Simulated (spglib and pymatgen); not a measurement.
Simulated powder pattern, Fe Kα, λ = 1.93735 Å (kinematic, ideal powder, no thermal factors, no anomalous dispersion; the 14 strongest lines at most, above 1 %, up to 2θ = 90°):

| 2θ (°) | I/Imax (%) |
|---|---|
| 26.47 | 9.1 |
| 36.68 | 20 |
| 41.44 | 100 |
| 49.85 | 93 |
| 53.78 | 99 |
| 54.51 | 30 |
| 60.83 | 31 |
| 67.59 | 17 |
| 76.45 | 32 |
| 82.56 | 2.2 |
| 86.78 | 4.5 |
| 87.92 | 4.3 |
| 89.11 | 5.8 |

Q: Pick the candidate that matches the pattern.
A. BW, Cmcm (No. 63), a = 3.1618 Å, b = 8.4822 Å, c = 3.0951 Å, α = β = γ = 90.00°
B. Te2W, P6₃/mmc (No. 194), a = b = 3.5616 Å, c = 14.8472 Å, α = β = 90.00°, γ = 120.00°
C. BW, I4₁/amd, origin choice 1 (No. 141), a = b = 3.1311 Å, c = 16.9213 Å, α = β = γ = 90.00°
D. WC, P-6m2 (No. 187), a = b = 2.9166 Å, c = 2.8394 Å, α = β = 90.00°, γ = 120.00°

A: C, BW, I4₁/amd, origin choice 1 (No. 141), a = b = 3.1311 Å, c = 16.9213 Å, α = β = γ = 90.00°

Other candidates: WC, DFT-relaxed, Materials Project mp-1894; Te2W, DFT-relaxed, Materials Project mp-1019322; BW, DFT-relaxed, Materials Project mp-1008487.

Structure: Materials Project mp-7832, relaxed with DFT. Worked out with spglib and pymatgen to 0.01 Å.
